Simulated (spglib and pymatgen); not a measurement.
Space group Pm-3n (No. 223); a = 4.976 Å, b = 4.976 Å, c = 4.976 Å, α = 90.00°, β = 90.00°, γ = 90.00°

```tsv
atom	site	symmetry	x	y	z
Mo	6c	-4m.2	0.0000	0.5000	0.2500
Os	2a	m-3.	0.0000	0.0000	0.0000
```

In the conventional cell, repeated periodically, the Os atom at (0.0000, 0.0000, 0.0000) of the first cell is removed; no atom relaxes.

**Question.** Which space group has the crystal after this change?

**Answer.** Cubic, point group m-3 (order 24, from 48), Pearson symbol cP7. Geometry alone; nothing is said of energy. Sites in one of the equivalent settings:

Space group Pm-3 (No. 200); a = b = c = 4.9763 Å, α = β = γ = 90.00°

```csv
atom,site,symmetry,x,y,z
Mo,6f,mm2..,0.0000,0.5000,0.2500
Os,1b,m-3.,0.5000,0.5000,0.5000
```

Coordinates from mp-801 of the Materials Project (computed, not measured). Worked out with spglib and pymatgen to 0.01 Å.
